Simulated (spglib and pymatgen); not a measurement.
```cif
data_Li4Tl2
_chemical_formula_sum 'Li4 Tl2'
_space_group_name_H-M_alt 'P 1'
_space_group_IT_number 1
_cell_length_a 5.57910
_cell_length_b 5.57910
_cell_length_c 4.74750
_cell_angle_alpha 90.000
_cell_angle_beta 90.000
_cell_angle_gamma 130.181
loop_
_space_group_symop_operation_xyz
  'x, y, z'
loop_
_atom_site_label
_atom_site_type_symbol
_atom_site_fract_x
_atom_site_fract_y
_atom_site_fract_z
_atom_site_occupancy
Li1 Li 0.24155 0.75845 0.75000 1
Li2 Li 0.75845 0.24155 0.25000 1
Li3 Li 0.58339 0.41661 0.75000 1
Li4 Li 0.41661 0.58339 0.25000 1
Tl1 Tl 0.90420 0.09580 0.75000 1
Tl2 Tl 0.09580 0.90420 0.25000 1
```

### Question
Find the space group, the conventional cell and the occupied Wyckoff positions.

### Answer
Orthorhombic, point group mmm, Pearson symbol oS12; the primitive cell holds 6 atoms. Sites, in one of the equivalent choices of origin:

Space group Cmcm (No. 63); a = 4.700 Å, b = 10.120 Å, c = 4.747 Å, α = 90.00°, β = 90.00°, γ = 90.00°

| atom | site | symmetry | x | y | z |
|---|---|---|---|---|---|
| Li | 4c | m2m | 0.0000 | 0.2415 | 0.2500 |
| Li | 4c | m2m | 0.0000 | 0.5834 | 0.2500 |
| Tl | 4c | m2m | 0.0000 | 0.0958 | 0.7500 |

Coordinates from mp-1077191 of the Materials Project (computed, not measured). Analysis: spglib and pymatgen, 0.01 Å.
